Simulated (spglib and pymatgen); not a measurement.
```cif
data_La2Tb6
_chemical_formula_sum 'La2 Tb6'
_space_group_name_H-M_alt 'P63/mmc'
_space_group_IT_number 194
_space_group_name_Hall '-P 6c 2c'
_cell_length_a 7.37384
_cell_length_b 7.37384
_cell_length_c 5.89543
_cell_angle_alpha 90.000
_cell_angle_beta 90.000
_cell_angle_gamma 120.000
loop_
_atom_site_label
_atom_site_type_symbol
_atom_site_symmetry_multiplicity
_atom_site_Wyckoff_symbol
_atom_site_fract_x
_atom_site_fract_y
_atom_site_fract_z
_atom_site_occupancy
La1 La 2 d 0.66667 0.33333 0.25000 1
Tb1 Tb 6 h 0.16232 0.32464 0.25000 1
```

### Question
Which lines does a powder of this crystal give with Fe Kα radiation (λ = 1.93735 Å)?

### Answer
Simulated powder pattern, Fe Kα, λ = 1.93735 Å (kinematic, ideal powder, no thermal factors, no anomalous dispersion; the 30 strongest lines at most, above 1 %, up to 2θ = 90°):

| 2θ (°) | I/Imax (%) | hkl |
|---|---|---|
| 35.32 | 24 | (2 0 -2 0) |
| 38.37 | 26 | (0002) |
| 40.37 | 100 | (2 0 -2 1) |
| 53.13 | 16 | (2 0 -2 2) |
| 63.40 | 19 | (2 2 -4 0) |
| 70.73 | 21 | (2 0 -2 3) |
| 74.71 | 3.0 | (4 0 -4 0) |
| 76.60 | 22 | (2 2 -4 2) |
| 77.90 | 16 | (4 0 -4 1) |
| 82.18 | 3.2 | (0004) |
| 87.27 | 4.2 | (4 0 -4 2) |

Structure: Materials Project mp-972257, relaxed with DFT. Worked out with spglib and pymatgen to 0.01 Å.
